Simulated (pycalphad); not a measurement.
An equivalent pycalphad script:

```python
from pycalphad import Database, equilibrium, calculate, variables as v
import numpy as np
db = Database('COST507.tdb')
comps = ['CU', 'NI', 'VA']
phases = ['FCC_A1', 'LIQUID']
eq = equilibrium(db, comps, phases, {v.X('NI'): 0.0067, v.T: np.arange(1950, 499, -50), v.P: 101325, v.N: 1}, output=['HM', 'SM'])
```

Computed with pycalphad from the COST 507 light-alloy database (1999), at 1 atm. These are 1990s assessments: newer ones move some temperatures and phases. Amounts are mole fractions of atoms. Diffusion is slow at the low end, where real alloys seldom reach equilibrium.

Results at three of the temperatures:

```
T = 1850.00 K, P = 101325 Pa, N = 1 mol of atoms
G = -115601 J/mol, H = 58156 J/mol, S = 93.92 J/(mol K)  (SER reference)
chemical potentials (J/mol): Cu -115198, Ni -175337
phase             fraction      x(Cu)      x(Ni)
LIQUID              1.0000     0.9933     0.0067
```

```
T = 1650.00 K, P = 101325 Pa, N = 1 mol of atoms
G = -97169 J/mol, H = 51865 J/mol, S = 90.32 J/(mol K)  (SER reference)
chemical potentials (J/mol): Cu -96825, Ni -148185
phase             fraction      x(Cu)      x(Ni)
LIQUID              1.0000     0.9933     0.0067
```

```
T = 1600.00 K, P = 101325 Pa, N = 1 mol of atoms
G = -92677 J/mol, H = 50293 J/mol, S = 89.36 J/(mol K)  (SER reference)
chemical potentials (J/mol): Cu -92348, Ni -141552
phase             fraction      x(Cu)      x(Ni)
LIQUID              1.0000     0.9933     0.0067
```

Changes of the phase set, refined by bisection:

```csv
T (°C),phases above,phases below
1088.7,LIQUID,FCC_A1 + LIQUID
1087.3,FCC_A1 + LIQUID,FCC_A1
```

FCC_A1 is fcc.
